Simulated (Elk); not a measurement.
A user runs Elk on KCl (P1, 2 atoms in the cell) and asks whether the run is sound. The aim is a self-consistent single point with DFT, LDA (PW92), all-electron FP-LAPW, Elk's shipped species files, LAPW+lo basis.

Cell that was meant: a = 4.4433 Å, b = 4.4433 Å, c = 4.4433 Å, α = 60.00°, β = 60.00°, γ = 60.00°.

Part of the input:

```

gmaxvr
  14.0

lmaxapw
  3

lmaxo
  3

nxoapwlo
  1
```

Output (repeated stretches shortened):

```
│ Elk code version 10.2.4 │

All units are atomic (Hartree, Bohr, etc.)

│ Ground-state run starting from atomic densities │

   [... lines left out ...]
Total number of valence states :   16
Total number of core states    :   20

Total number of local-orbitals :   13

Exchange-correlation functional :      3     0     0
 Perdew-Wang/Ceperley-Alder, Phys. Rev. B 45, 13244 (1992)
 gradient requirement :    0
 local density approximation (LDA)

Smearing type :    0
 Gaussian
Smearing width :   0.7349860000E-03
Effective electronic temperature (K) :    232.0902224

Mixing type :    3
 Broyden mixing, J. Phys. A: Math. Gen. 17, L317 (1984)

Kohn-Sham potential initialised from atomic data
│ Self-consistent loop started │
│ Loop number : 1 │
 total energy                :     -1065.39178549
│ Loop number : 2 │
 total energy                :     -1065.32963922
RMS change in Kohn-Sham potential (target) :   0.1664593016     (  0.1000000000E-05)
Absolute change in total energy (target)   :   0.6214626446E-01 (  0.1000000000E-03)
│ Loop number : 3 │
 total energy                :     -1064.63748029
RMS change in Kohn-Sham potential (target) :   0.1363962836     (  0.1000000000E-05)
Absolute change in total energy (target)   :   0.7076955025     (  0.1000000000E-03)
   [... lines left out ...]
Absolute change in total energy (target)   :   0.7303532952E-03 (  0.1000000000E-03)
│ Loop number : 13 │
 total energy                :     -1060.95332367
RMS change in Kohn-Sham potential (target) :   0.4681439151E-06 (  0.1000000000E-05)
Absolute change in total energy (target)   :   0.2001760731E-03 (  0.1000000000E-03)
│ Loop number : 14 │
 total energy                :     -1060.95332179
RMS change in Kohn-Sham potential (target) :   0.1239578512E-06 (  0.1000000000E-05)
Absolute change in total energy (target)   :   0.5191807759E-04 (  0.1000000000E-03)
Convergence targets achieved

│ Loop number : 15 │

Energies :
 Fermi                       :    -0.369282904086E-01
 total energy                :     -1060.95332402

Density of states at Fermi energy :   0.1179365368E-05
 (states/Hartree/unit cell)

Estimated indirect band gap :   0.1748519000
 from k-point      1 to k-point      1
Estimated direct band gap   :   0.1748519000
 at k-point      1

Charges :
 core                        :    20.00000000
 valence                     :    16.00000000
 interstitial                :    2.772174324
 muffin-tins (core leakage)
  species :    1 (K)
   atom    1                 :    17.58579840     (  0.1158342950E-06)
  species :    2 (Cl)
   atom    1                 :    15.64202727     (  0.1576306663E-04)
 total in muffin-tins        :    33.22782568
 total calculated charge     :    36.00486555
 total charge                :    36.00000000
 error                       :   0.4865552026E-02

│ Self-consistent loop stopped │
```

Task: Can these results be used? Check the input.

Result: The run is not sound. The fault is too low an angular cutoff in the spheres. The plane waves have to be matched at the sphere boundary up to an l near the radius times the largest wave number. To fix it, raise the angular cutoff. The run converged in 15 iterations without an error; against the sound input the total energy falls by 47.8 meV/atom and the gap on the mesh moves little (4.767 to 4.758 eV).

An input that runs soundly differs in these lines (not the only fix; some lines may just follow from the change or write a value another way):
```diff
-
-lmaxapw
-  3
-
-lmaxo
-  3
```

With that input, the run converged in 15 iterations: total energy -28869.9151 eV; top of the valence band (on the code's own zero) -0.91 eV; gap on the k-point mesh 4.77 eV (DFT, LDA (PW92), all-electron FP-LAPW, Elk's shipped species files, LAPW+lo basis).

On the sound input: the starting cell comes from a database of computed structures (which also holds hypothetical and non-ambient phases and stackings), without a prior relaxation at this level. Its atoms were displaced at random from the sites of space group no. 225. Values depend on the basis (sphere radii, cutoffs, local orbitals), which need not be converged.
